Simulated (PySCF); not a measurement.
Gas-phase reaction: 2 (CH3)3Si ⇌ (CH3)2SiH2 + C3H6 (cyclic) + H2CSiH2

Method: PySCF energies (xtb for GFN2) plus ideal-gas RRHO corrections (1 bar). † marks an energy on the PBE0/def2-TZVP geometry and frequencies; other levels use their own. MP2 freezes the core. 6-31G* has spherical d functions here. Open shells (unrestricted): (CH3)3Si (multiplicity 2); the rest are closed-shell singlets. GFN2 has no spin-polarisation term. B3LYP is the form with VWN-RPA correlation. (CH3)3Si, H2CSiH2: computed as isolated molecules; such fragments, hydroxides, amides, oligomers or adducts are transient or little studied in the gas. MP2 isn't extrapolated to the basis-set limit.

```tsv
level	ΔH°(298 K), kJ
B3LYP/6-31G*	…
GFN2-xTB	…
M06-2X/def2-TZVP†	…
MP2/def2-TZVPP†	113
PBE/def2-SVP	104
PBE0/def2-QZVP†	131
PBE0/def2-TZVP	128
LDA/def2-TZVP†	…
```

Fill in the missing entries.


- B3LYP/6-31G*, ΔH°(298 K), kJ: 99
- GFN2-xTB, ΔH°(298 K), kJ: -141
- M06-2X/def2-TZVP†, ΔH°(298 K), kJ: 117
- LDA/def2-TZVP†, ΔH°(298 K), kJ: 118
